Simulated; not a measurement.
# G0W0 on several functionals: BaNaYWO6 (F-43m), part 2 of 2

One-shot GW is not self-consistent; how far does the start matter for BaNaYWO6 (F-43m)?

G0W0 on several functionals, plane waves, PAW. Known limits of the many-body steps: not at the basis limit; no spin-orbit coupling.

So far. Step 2 (G0W0 on LDA): The gap on the mesh goes from 2.30 eV to 3.83 eV, a correction of +1.53 eV. Between the two edge states, bare exchange in place of the xc potential would open the gap by 10.42 eV, and correlation takes back 8.89 eV.

In doubt: masses and optical values from hybrid runs of this build are listed as unsure, which bears on the screening that GW takes from such a start.

### Step 3. G0W0 on PBE

One-shot GW remembers its start. Another functional's orbitals and levels show by how much.

This step: G0W0 on PBE, plane waves, PAW; PAW set soft_1.

input.yaml

```yaml
crystal:
  lattice:
    - [0.0, 4.20678254, 4.20678254]
    - [4.20678254, 0.0, 4.20678254]
    - [4.20678254, 4.20678254, 0.0]
  atoms:
    - { symbol: Na, position: [0.25, 0.25, 0.25] }
    - { symbol: Ba, position: [0.75, 0.75, 0.75] }
    - { symbol: "Y", position: [0.5, 0.5, 0.5] }
    - { symbol: W, position: [0.0, 0.0, 0.0] }
    - { symbol: O, position: [0.7675462, 0.2324538, 0.2324538] }
    - { symbol: O, position: [0.2324538, 0.7675462, 0.7675462] }
    - { symbol: O, position: [0.7675462, 0.7675462, 0.2324538] }
    - { symbol: O, position: [0.2324538, 0.2324538, 0.7675462] }
    - { symbol: O, position: [0.2324538, 0.7675462, 0.2324538] }
    - { symbol: O, position: [0.7675462, 0.2324538, 0.7675462] }
kpoints:
  mp_grid: { grid: [4, 4, 4] }
hamiltonian:
  xc: pbe
  pseudopotentials: { kind: paw, paw: { folder: soft_1 } }
scf:
  occupations: { method: fixed }
gw:
  n_empty_bands: 816
  ecut_chi: 180.0
  qp_bands: [v3, c3]
  qp_kpoints: band_edges
  screening: { model: contour_deformation }
```

The run is started by

```console
$ dft run input.yaml --threads 2 --pin off --max-ram 92160MiB --backend cuda --events-out ev --progress --plain --runs-dir out --devices 1 --max-vram 13GiB
```

Numbers of over 12 decimals in the logs are rounded to 6 here.

What it wrote:

```text
GPUs: using 1 of 1 available (devices: 1).
[...]
GPU FFT provider: cuFFT
GPU libraries: cuBLAS 13.8.2, cuFFT 12.4.0, cuSOLVER 12.3.4
Crystal: 10 atoms, lattice volume = 148.895 Å³
Basis set: ecut = 420 eV, 2891 PW (Γ)
Bands: 50, of which v1, the nominal top of the filled ones, is band 40 counted from 1 (39 counted from 0)
Symmetry: 24 space group operations
[...]
k-points: 8 of 64 (time reversal used)
[...]
GPU buffer pool allocated for 64000 grid points (all kernels)
[...]
SCF iter   1: F=—  HF=-25094.254116 eV  |F-HF|=—  |Δ(HF+E_count)|=         —  Δρ=8.36e-2  dr2=2.65e1  ethr=3.10e-3  ⟨swp⟩=5.2  Hψ=1333  notcnv=0  defer=52
[...]
SCF iter  10: F=-25087.508165 eV  HF=-25087.508165 eV  |F-HF|=1.84e-8  |Δ(HF+E_count)|=   2.23e-8  Δρ=3.93e-6  dr2=3.40e-8  ethr=1.25e-10  ⟨swp⟩=12.2  Hψ=1873  notcnv=0
SCF 1 converged in 10 iterations: F = -25087.508165 eV  dr2 = 3.40e-8
[...]
NSCF: frozen V_eff on 8 k-points
[...]
G₀W₀ screening: q 1/8
[... further progress lines ...]
[...]
SCF converged after 10 iterations
Free energy (F): -25087.508165 eV
[...]
Internal energy: -25087.508165 eV  (E = F + TS)
E sigma→0 (E₀):  -25087.508165 eV
Fermi energy:    7.603760 eV
[...]
--- Band table (eV; the first three rows and the last of 8) ---
  k-point 0: bands = [... 36 lower, 7.0579, 7.6038, 7.6038, 7.6038, 10.1238, 10.1238, 10.1238, 12.0756, ... 6 higher]
  k-point 1: bands = [... 36 lower, 6.7777, 7.3874, 7.3874, 7.4828, 10.4673, 10.5828, 10.5828, 12.8068, ... 6 higher]
  k-point 2: bands = [... 36 lower, 6.8291, 7.1636, 7.1636, 7.3181, 10.8375, 11.0191, 11.0191, 13.5635, ... 6 higher]
  k-point 7: bands = [... 36 lower, 6.5843, 6.5972, 7.0777, 7.3094, 10.7873, 10.8909, 11.4315, 13.9011, ... 6 higher]
[...]
0    38      7.6038   -25.6993     4.4500   -20.6076  0.7180     6.9537     6.9620  root
     0    39      7.6038   -25.6993     4.4500   -20.6076  0.7180     6.9537     6.9620  root
     0    40      7.6038   -25.6993     4.4500   -20.6076  0.7180     6.9537     6.9620  root
     0    41     10.1238   -13.4330    -4.2576   -18.3578  0.7837    10.7965    10.7910  root
     0    42     10.1238   -13.4330    -4.2576   -18.3578  0.7837    10.7965    10.7910  root
     0    43     10.1238   -13.4330    -4.2576   -18.3578  0.7837    10.7965    10.7910  root
     1    38      7.3874   -25.3201     4.4573   -20.1907  0.7171     6.7059     6.7155  root
     1    39      7.3874   -25.3201     4.4573   -20.1907  0.7171     6.7059     6.7155  root
[...]
7    40      7.3094   -25.1725     4.4783   -20.0089  0.7157     6.6138     6.6242  root
     7    41     10.7873   -14.9092    -4.4310   -20.0770  0.7668    11.5322    11.5240  root
     7    42     10.8909   -15.4698    -4.3517   -20.5886  0.7618    11.6670    11.6580  root
     7    43     11.4315   -16.7905    -4.5510   -22.1897  0.7448    12.2933    12.2796  root
```

Wall time 69 s (1 × NVIDIA H100 80GB HBM3 (shared by 6 runs) with 2 threads of AMD EPYC 7R13 (Zen 3), shared host); peak memory 2.6 GiB.

This step gave:

```yaml
bands_summed: 856
rpa_eps_infinity_on_this_mesh_eigenvalues: 4.426, 4.426, 4.426
plane_waves_in_the_screening_matrix: 869
q_points_in_the_mesh: 64
g0w0_gap_on_the_mesh: 3.730 eV
k_of_the_valence_top: 0, 0, 0
k_of_the_conduction_bottom: 0, -0.5, -0.5
starting_gap_on_the_mesh: 2.427 eV
z_at_the_valence_top: 0.7180
z_at_the_conduction_bottom: 0.7859
least_direct_g0w0_gap_on_the_computed_points: 3.759 eV
```

Against the run with 4×4×4 mesh, 816 empty bands, screening to 180 eV, PAW set soft_1 files on LDA, the gap moves by −0.10 eV, while the start moved by +0.13 eV.

### Step 4. G0W0 on HSE06

This step: G0W0 on HSE06, plane waves, PAW; PAW set soft_1.

Changes to input.yaml since step 3:

```diff
@@ -19,3 +19,3 @@
 hamiltonian:
-  xc: pbe
+  xc: hse06
   pseudopotentials: { kind: paw, paw: { folder: soft_1 } }
```

What it wrote:

```text
GPUs: using 1 of 1 available (devices: 1).
[...]
davidson cushion auto → on  (no smearing: the cushion is to keep the highest requested band from converging to the state above it; pin scf.eigensolver.cushion to override)
[...]
GPU FFT provider: cuFFT
GPU libraries: cuBLAS 13.8.2, cuFFT 12.4.0, cuSOLVER 12.3.4
Crystal: 10 atoms, lattice volume = 148.895 Å³
Basis set: ecut = 420 eV, 2891 PW (Γ)
[...]
1    38      6.3170   -25.3768     3.9884   -21.3285  0.7598     6.2571     6.2571  root
     1    39      6.3170   -25.3768     3.9884   -21.3285  0.7598     6.2571     6.2571  root
[...]
7    40      6.2287   -25.2488     4.0033   -21.1740  0.7588     6.1571     6.1572  root
     7    41     11.0871   -14.4681    -4.2979   -19.3100  0.8037    11.6340    11.6311  root
     7    42     11.1864   -14.9894    -4.2448   -19.8124  0.8000    11.7679    11.7646  root
     7    43     11.7800   -16.3897    -4.3831   -21.4068  0.7859    12.4185    12.4139  root
[key lines of the parts left out:]
Free energy (F): -25094.264703 eV
Fermi energy:    6.548160 eV
```

Run time: 99 s. Hardware: 1 × NVIDIA H100 80GB HBM3 (shared by 6 runs) with 2 threads; peak memory 2.9 GiB.

This step gave:

| Property | Result |
| --- | --- |
| bands summed | 856 |
| RPA ε∞ on this mesh (eigenvalues) | 3.520, 3.520, 3.520 |
| plane waves in the screening matrix | 869 |
| G0W0 gap on the mesh | 4.267 eV |
| k of the valence top | 0, 0, 0 |
| k of the conduction bottom | 0, -0.5, -0.5 |
| starting gap on the mesh | 3.752 eV |
| least direct G0W0 gap on the computed points | 4.297 eV |

Against the run with 4×4×4 mesh, 816 empty bands, screening to 180 eV, PAW set soft_1 files on PBE, the gap moves by +0.54 eV, while the start moved by +1.32 eV.

### Step 5. The starts together

All on the 4×4×4 mesh with 816 empty bands and screening to 180 eV. Times are wall times on 1 × NVIDIA H100 80GB HBM3 (shared by 6 runs) with 2 threads of AMD EPYC 7R13 (Zen 3), shared host, good to a factor of about two.

```csv
start,starting gap (eV),shift (eV),G0W0 gap (eV),RPA ε∞ (harmonic mean),"Z (valence, conduction)",time
LDA,2.30,+1.53,3.83,4.60,"0.72, 0.78",65 s
PBE,2.43,+1.30,3.73,4.43,"0.72, 0.79",69 s
HSE06,3.75,+0.51,4.27,3.52,"0.76, 0.82",99 s
```

The parts of the quasiparticle energy at the two band edges (eV; QP = start + Σx + Σc − Vxc):

```csv
run,edge,start,Σx,Σc,Vxc,Z,QP
LDA,valence top,7.21,-25.61,4.37,-20.72,0.72,6.70
LDA,conduction bottom,9.51,-13.16,-4.52,-18.69,0.78,10.53
PBE,valence top,7.60,-25.70,4.45,-20.61,0.72,6.96
PBE,conduction bottom,10.03,-13.27,-4.42,-18.35,0.79,10.69
HSE06,valence top,6.55,-25.73,3.99,-21.70,0.76,6.51
HSE06,conduction bottom,10.30,-12.95,-4.27,-17.70,0.82,10.78
```

For a hybrid start, Vxc holds its share of exact exchange.

### Step 6. Results

```json
{
  "G0W0@LDA": "3.83 eV (start 2.30 eV)",
  "G0W0@PBE": "3.73 eV (start 2.43 eV)",
  "G0W0@HSE06": "4.27 eV (start 3.75 eV)",
  "known limits": "not at the basis limit; no spin-orbit coupling"
}
```

In words: The starting gaps span 1.45 eV and the G0W0 gaps 0.54 eV. Between LDA and HSE06, 0.44 eV of the 1.45 eV survives, 30 %. The order is not kept throughout: PBE starts 0.13 eV above LDA and ends 0.10 eV below it, so orbitals matter beside the gap. HSE06 screens less than LDA (ε∞ 3.52 against 4.60). Of the 0.44 eV by which its G0W0 gap is higher, the correlation part gives +0.63 eV, and exchange with the one-particle terms, which follow the orbitals, −0.19 eV. The smallest correction, +0.51 eV, is on HSE06, the start nearest to reproducing itself. Bands and cutoff are finite, so the gap is not at the basis limit. The miss can reach some tenths of an eV and take either sign; the mesh is an error of its own. The many-body steps are scalar-relativistic: spin-orbit coupling is not in them.

[Paths, hosts, dates, memory and timing lines, banners, echoed tables and standing remarks are left out of the program output.]

[Logs are printed without paths, hosts, clocks, repeated set-up lines and the standing remarks that a program may print on its own settings, such as how far it seeks lower states.]

[Runs of the session that timed out or met a known fault of the program may be left out.]

[Cells called generated may have been cut or substituted from an entry of the Crystallography Open Database or the Materials Project.]

[Hosts, paths, dates, database ids (printed as entryN), source tags and the programs' standing remarks are cut or masked in the printed files.]
